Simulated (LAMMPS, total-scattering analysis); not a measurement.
# How atoms changes the structure of Cu56Zr44

Each member is made by classical molecular dynamics (LAMMPS) with the Finnis-Sinclair Cu-Zr potential (Mendelev, file CuZr_mm.eam.fs of the LAMMPS distribution), cooled at 200 K/ps (100 K/ps at least while the volume is held), and sampled at 1920 K. Composition: Cu 56.0, Zr 44.0 atom %.

The totals are in Faber–Ziman form. Below 4 Å⁻¹ the partials are summed on each cell's reciprocal vectors and folded with a narrow Gaussian, which lowers sharp peaks; above it they are tapered transforms of g(r). In small cells such peak positions are good to about 0.1 Å⁻¹. X-rays take neutral-atom form factors, neutrons coherent lengths (Cu 7.718, Zr 7.16 fm). G(r) = 4πrρ₀[g(r) − 1] carries the resolution of a Lorch-windowed transform up to 30 Å⁻¹. The patterns are simulated, not measured. The cell is small: beyond half the box only the part of each shell inside it is counted, and low-Q values rest on few vectors. An empirical potential describes the real material only near what it was fitted to; melting points and liquid densities can be off by several percent.

```
atoms   state  density (g/cm³)  first clear X-ray maximum (Å⁻¹)  its height (X-ray)  first clear neutron maximum (Å⁻¹)  its height (neutron)  Cu–Cu (Å)  Cu around Cu  Cu–Zr (Å)  wall time
  100  liquid            6.808                             2.61                2.02                               2.64                  1.96       2.57          5.02       2.81      4.8 s
  300  liquid            6.805                             2.65                2.04                               2.69                  2.02       2.51          4.96       2.78       14 s
  900  liquid            6.800                             2.63                2.13                               2.65                  2.07       2.54          5.03       2.81       39 s
 2400  liquid            6.798                             2.66                2.12                               2.68                  2.09       2.54          5.09       2.77      110 s
```

The neutron S(Q):

```tsv
Q (Å⁻¹)	100	300	900	2400
0.8	0.09	0.11	0.09	0.09
1.1	0.09	0.09	0.09	0.09
1.4	0.12	0.11	0.11	0.11
1.7	0.15	0.14	0.14	0.13
2.0	0.31	0.27	0.26	0.26
2.3	0.89	0.91	0.88	0.88
2.6	1.95	1.94	2.03	1.99
2.9	1.60	1.65	1.63	1.67
3.2	1.03	1.03	1.02	1.04
3.5	0.77	0.77	0.76	0.78
3.8	0.73	0.73	0.72	0.71
4.1	0.80	0.80	0.80	0.80
4.4	0.96	0.97	0.96	0.96
4.7	1.11	1.11	1.12	1.12
5.0	1.12	1.11	1.13	1.12
5.3	1.05	1.05	1.05	1.05
5.6	1.02	1.03	1.02	1.02
5.9	0.99	0.99	0.98	0.98
6.2	0.95	0.94	0.94	0.94
6.5	0.95	0.96	0.96	0.96
6.8	0.99	0.99	0.99	1.00
7.1	1.02	1.00	1.01	1.01
7.4	1.02	1.02	1.02	1.02
7.7	1.02	1.03	1.02	1.02
8.0	1.01	1.01	1.01	1.01
```

Times are on 1 thread of Intel(R) Xeon(R) Platinum 8488C (Sapphire Rapids), with other jobs on the host.

The transform reaches only 8.2 Å in the smallest cell and 16.0 Å in the largest, and the reciprocal vectors start at 0.51 and 0.18 Å⁻¹, so low-Q values of the small cells are sparse and noisy. Each member is one run, so shifts of a few hundredths of an Å, 0.1 to 0.2 in peak height or 1 % in density may be noise.

[Logs are printed without paths, hosts, clocks, repeated set-up lines and the standing remarks that a program may print on its own settings, such as how far it seeks lower states.]
